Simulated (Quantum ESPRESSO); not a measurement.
The steps of a band-structure calculation for CoAgO₂ (P1, 4 atoms in the cell) with Quantum ESPRESSO.

Level of theory: PBEsol, PSlibrary PAW (PBE) pseudopotentials (plane waves; Quantum ESPRESSO 7.5).

Step 1 (scf):

```fortran
&CONTROL
   calculation = 'scf'
   prefix = 'scf'
   outdir = './out'
   pseudo_dir = './'
   tprnfor = .true.
   tstress = .true.
/
&SYSTEM
   ibrav = 0
   nat = 4
   ntyp = 3
   ecutwfc = 55
   ecutrho = 330
   occupations = 'smearing'
   smearing = 'fermi-dirac'
   degauss = 0.0036749
   input_dft = 'pbesol'
/
&ELECTRONS
   conv_thr = 1.0d-10
/
ATOMIC_SPECIES
Co    58.9332  Co.pbe-n-kjpaw_psl.1.0.0.UPF
Ag   107.8682  Ag.pbe-n-kjpaw_psl.1.0.0.UPF
O     15.9990  O.pbe-n-kjpaw_psl.0.1.UPF
CELL_PARAMETERS {angstrom}
   1.514755000     0.874544000     6.253150000
  -1.514755000     0.874544000     6.253150000
   0.000000000    -1.749088000     6.253150000
ATOMIC_POSITIONS {crystal}
Co    0.493205000    0.510237000    0.497679000
Ag   -0.004890000   -0.027116000    0.023089000
O     0.889089000    0.905359000    0.874980000
O     0.122596000    0.111520000    0.104252000
K_POINTS {automatic}
5 5 5  0 0 0
```

Step 2 (bands):

```fortran
&CONTROL
   calculation = 'bands'
   prefix = 'scf'
   outdir = './out'
   pseudo_dir = './'
   verbosity = 'high'
/
&SYSTEM
   ibrav = 0
   nat = 4
   ntyp = 3
   ecutwfc = 55
   ecutrho = 330
   occupations = 'smearing'
   smearing = 'fermi-dirac'
   degauss = 0.0036749
   nbnd = 24
   input_dft = 'pbesol'
/
&ELECTRONS
   conv_thr = 1.0d-10
   startingwfc = 'random'
   diago_thr_init = 1.0d-6
   diagonalization = 'cg'
/
ATOMIC_SPECIES
Co    58.9332  Co.pbe-n-kjpaw_psl.1.0.0.UPF
Ag   107.8682  Ag.pbe-n-kjpaw_psl.1.0.0.UPF
O     15.9990  O.pbe-n-kjpaw_psl.0.1.UPF
CELL_PARAMETERS {angstrom}
   1.514755000     0.874544000     6.253150000
  -1.514755000     0.874544000     6.253150000
   0.000000000    -1.749088000     6.253150000
ATOMIC_POSITIONS {crystal}
Co    0.493205000    0.510237000    0.497679000
Ag   -0.004890000   -0.027116000    0.023089000
O     0.889089000    0.905359000    0.874980000
O     0.122596000    0.111520000    0.104252000
K_POINTS {crystal_b}
13
  0.00000000   0.00000000   0.00000000  12  ! G
  0.50000000   0.00000000   0.00000000   7  ! L
  0.50000000   0.17970657  -0.17970657   1  ! B1
  0.82029343   0.50000000   0.17970657  13  ! B
  0.50000000   0.50000000   0.50000000   5  ! Z
  0.00000000   0.00000000   0.00000000  14  ! G
  0.33985329   0.00000000  -0.33985329   1  ! X
  0.66014671   0.33985329   0.00000000   7  ! Q
  0.50000000   0.50000000   0.00000000   2  ! F
  0.66014671   0.66014671   0.17970657  12  ! P1
  0.50000000   0.50000000   0.50000000   1  ! Z
  0.50000000   0.00000000   0.00000000   3  ! L
  0.82029343   0.33985329   0.33985329   1  ! P
```

Step 3 (bands.x):

```fortran
&BANDS
   prefix = 'scf'
   outdir = './out'
   filband = 'bands.dat'
   lsym = .false.
/
```

Output of bands (abridged):

```
     file Co.pbe-n-kjpaw_psl.1.0.0.UPF: wavefunction(s)  4S 3D renormalized
     file Ag.pbe-n-kjpaw_psl.1.0.0.UPF: wavefunction(s)  5S 5P renormalized
     file O.pbe-n-kjpaw_psl.0.1.UPF: wavefunction(s)  2P renormalized

     Atomic positions and unit cell read from directory:
     ./out/scf.save/
     G-vector sticks info
     --------------------
     sticks:   dense  smooth     PW     G-vecs:    dense   smooth      PW
   [... lines left out ...]
     unit-cell volume          =     335.4059 (a.u.)^3
     number of k points=    79  Fermi-Dirac smearing, width (Ry)=  0.0037
   [... lines left out ...]
                       cart. coord. in units 2pi/alat
        k(    1) = (   0.0000000   0.0000000   0.0000000), wk =   0.0253165
        k(    2) = (   0.0893044   0.0515599   0.0144220), wk =   0.0253165
        k(    3) = (   0.1786088   0.1031199   0.0288440), wk =   0.0253165
   [... 76 lines left out ...]

     Dense  grid:    34041 G-vectors     FFT dimensions: (  72,  72,  72)

     Smooth grid:    18499 G-vectors     FFT dimensions: (  60,  60,  60)

     The potential is recalculated from file :
     ./out/scf.save/charge-density

     Band Structure Calculation
     CG style diagonalization

     ethr =  1.00E-06,  avg # of iterations = 50.3

     End of band structure calculation

          k = 0.0000 0.0000 0.0000 (  2295 PWs)   bands (ev):

   -10.7388  -9.4403   1.2562   3.2788   3.6515   3.7021   4.5568   4.5579
     5.1493   5.4595   5.5888   6.3503   6.4162   7.5481   7.5823   7.7561
     9.8428  10.0706  10.1688  14.3819  15.9782  19.8686  24.7245  24.8606

          k = 0.0893 0.0516 0.0144 (  2312 PWs)   bands (ev):

   -10.7247  -9.4382   1.2729   3.3115   3.6237   3.6830   4.5459   4.5766
     5.1692   5.4478   5.6033   6.2760   6.3552   7.5787   7.6137   7.7644
     9.8806  10.0349  10.1533  14.4510  16.0241  19.9269  24.5252  24.8793

   [... 77 blocks of this kind left out ...]
```

Output of bands.x (abridged):

```
     Reading xml data from directory:

     ./out/scf.save/
     file Co.pbe-n-kjpaw_psl.1.0.0.UPF: wavefunction(s)  4S 3D renormalized
     file Ag.pbe-n-kjpaw_psl.1.0.0.UPF: wavefunction(s)  5S 5P renormalized
     file O.pbe-n-kjpaw_psl.0.1.UPF: wavefunction(s)  2P renormalized

     G-vector sticks info
     --------------------
     sticks:   dense  smooth     PW     G-vecs:    dense   smooth      PW
     Sum        1797    1189    361                34041    18499    3091

     Reading collected, re-writing distributed wavefunctions
     high-symmetry point:  0.0000 0.0000 0.0000   x coordinate   0.0000
     high-symmetry point:  1.0717 0.6187 0.1731   x coordinate   1.2495
     high-symmetry point:  0.6865 1.2858 0.1731   x coordinate   2.0198
     high-symmetry point:  0.6865 1.1890 0.5192   x coordinate   2.3792
     high-symmetry point:  0.0000 0.0000 0.5192   x coordinate   3.7522
     high-symmetry point:  0.0000 0.0000 0.0000   x coordinate   4.2714
   [... 2 lines left out ...]
     high-symmetry point:  0.0000 1.2374 0.3461   x coordinate   6.7642
     high-symmetry point:  0.0000 1.1890 0.5192   x coordinate   6.9439
     high-symmetry point:  0.0000 0.0000 0.5192   x coordinate   8.1329
     high-symmetry point:  1.0717 0.6187 0.1731   x coordinate   8.1329
     high-symmetry point:  1.0297 0.5945 0.5192   x coordinate   8.4824

     Plottable bands (eV) written to file bands.dat.gnu
     Bands written to file bands.dat

   JOB DONE.
```

The gap along the path is 0.40 eV.

The starting cell comes from a database of computed structures (which also holds hypothetical and non-ambient phases and stackings), without a prior relaxation at this level. Its atoms were displaced at random from the sites of space group no. 166.
